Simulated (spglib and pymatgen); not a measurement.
**NdPt2: one structure**

A powder of NdPt$_{2}$ is cubic.

Simulated powder pattern, Cu Kα, λ = 1.54184 Å (kinematic, ideal powder, no thermal factors, no anomalous dispersion; the 18 strongest lines at most, above 1 %, up to 2θ = 90°):

```csv
2θ (°),I/Imax (%)
19.81,17
32.64,18
38.47,100
40.26,51
46.83,10
51.32,4.6
58.24,6.8
62.15,33
68.38,30
71.99,3.5
77.84,2.9
81.29,12
82.44,20
86.98,2.6
```

Question: Assign Miller indices and find the cell.

Answer: With 1/d² = (h² + k² + l²)/a², the values of sin²θ stand in the ratios 3 : 8 : 11 : 12 : 16 : 19 : 24 : 27 : 32 : 35 : 40 : 43 : 44 : 48. Centring F, a = b = c = 7.761 Å, α = β = γ = 90.00°. Lines: 19.81° (111), 32.64° (220), 38.47° (311), 40.26° (222), 46.83° (400), 51.32° (331), 58.24° (422), 62.15° (511)+(333), 68.38° (440), 71.99° (531), 77.84° (620), 81.29° (533), 82.44° (622), 86.98° (444). The structure behind the pattern has space group Fd-3m, origin choice 1 (No. 227); the lines alone need not fix it.

Structure: Materials Project mp-2720, relaxed with DFT. Worked out with spglib and pymatgen to 0.01 Å.
